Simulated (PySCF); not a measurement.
Gas-phase reaction: CrO2Cl2 + 3 O → CrO3 + 2 ClO

Energies from PySCF (xtb for GFN2), thermal terms from the rigid-rotor harmonic-oscillator model, ideal gas at 1 bar. S°(298 K) at PBE0/def2-TZVP differs from the NASA 1993 table for CrO3 (+11 J/mol/K); whether the harmonic model or the table's entry is off was not settled. † marks an energy on the PBE0/def2-TZVP geometry and frequencies; other levels use their own. 6-31G* has spherical d functions here. Open shells (unrestricted): O (multiplicity 3, electronic degeneracy 9), ClO (multiplicity 2, electronic degeneracy 4); the rest are closed-shell singlets. GFN2 has no spin-polarisation term. Spin-orbit splitting is ignored; it lowers the true energy and changes the entropy of O, ClO. B3LYP is the form with VWN-RPA correlation. The harmonic model lacks anharmonicity and excited electronic states, which grow with temperature; levels with a mode under 35 cm⁻¹ are left out. Strong static correlation: CrO3.

```json
[
 {"level": "B3LYP/6-31G*", "ΔE electronic, kJ": "-314", "ΔH°(298 K), kJ": "-311", "ΔS°(298 K), J/K": "-80", "ΔG°(1400 K), kJ": "-177"},
 {"level": "B3LYP/def2-TZVP†", "ΔE electronic, kJ": "-347", "ΔH°(298 K), kJ": "-343", "ΔS°(298 K), J/K": "-81", "ΔG°(1400 K), kJ": "-208"},
 {"level": "GFN2-xTB", "ΔE electronic, kJ": "-1079", "ΔH°(298 K), kJ": "-1075", "ΔS°(298 K), J/K": "-86", "ΔG°(1400 K), kJ": "-933"},
 {"level": "PBE/def2-SVP", "ΔE electronic, kJ": "-431", "ΔH°(298 K), kJ": "-428", "ΔS°(298 K), J/K": "-84", "ΔG°(1400 K), kJ": "-290"},
 {"level": "PBE0/def2-SVP†", "ΔE electronic, kJ": "-274", "ΔH°(298 K), kJ": "-270", "ΔS°(298 K), J/K": "-81", "ΔG°(1400 K), kJ": "-135"},
 {"level": "r2SCAN/def2-TZVP†", "ΔE electronic, kJ": "-347", "ΔH°(298 K), kJ": "-344", "ΔS°(298 K), J/K": "-81", "ΔG°(1400 K), kJ": "-209"},
 {"level": "LDA/def2-TZVP†", "ΔE electronic, kJ": "-638", "ΔH°(298 K), kJ": "-634", "ΔS°(298 K), J/K": "-81", "ΔG°(1400 K), kJ": "-499"},
 {"level": "ωB97X-V/def2-TZVP†", "ΔE electronic, kJ": "-341", "ΔH°(298 K), kJ": "-338", "ΔS°(298 K), J/K": "-81", "ΔG°(1400 K), kJ": "-202"}
]
```
ΔH° is lowest at GFN2-xTB and highest at PBE0/def2-SVP†. No reference value is set beside these.
